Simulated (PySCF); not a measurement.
Gas-phase reaction: 3 H3SiOH + SiO2 → 5 O + 2 Si2H6

Energies from PySCF, thermal terms from the rigid-rotor harmonic-oscillator model, ideal gas at 1 bar. † marks an energy on the PBE0/def2-TZVP geometry and frequencies; other levels use their own. MP2 and CCSD(T) freeze the core. 6-31G* has spherical d functions here. Open shells (unrestricted): O (multiplicity 3); the rest are closed-shell singlets. Spin-orbit splitting is ignored; it lowers the true energy and changes the entropy of O. B3LYP is the form with VWN-RPA correlation. H3SiOH: computed as isolated molecules; such fragments, hydroxides, amides, oligomers or adducts are transient or little studied in the gas. MP2 isn't extrapolated to the basis-set limit. CCSD(T) isn't extrapolated to the basis-set limit. Warning, large T1 diagnostic: SiO2 (CCSD(T)/def2-TZVPP†).

```csv
level,"ΔH°(298 K), kJ"
B3LYP/def2-TZVP†,2444
BLYP/def2-TZVP†,(withheld)
CCSD(T)/def2-TZVPP†,(withheld)
HF/6-31G*,1202
M06-2X/def2-TZVP†,(withheld)
MP2/def2-TZVPP†,(withheld)
PBE/def2-SVP,2501
PBE/def2-TZVP†,2581
r2SCAN/def2-TZVP†,2476
```

Q: Fill in the missing entries.

A: 
- BLYP/def2-TZVP†, ΔH°(298 K), kJ: 2542
- CCSD(T)/def2-TZVPP†, ΔH°(298 K), kJ: 2404
- M06-2X/def2-TZVP†, ΔH°(298 K), kJ: 2511
- MP2/def2-TZVPP†, ΔH°(298 K), kJ: 2639
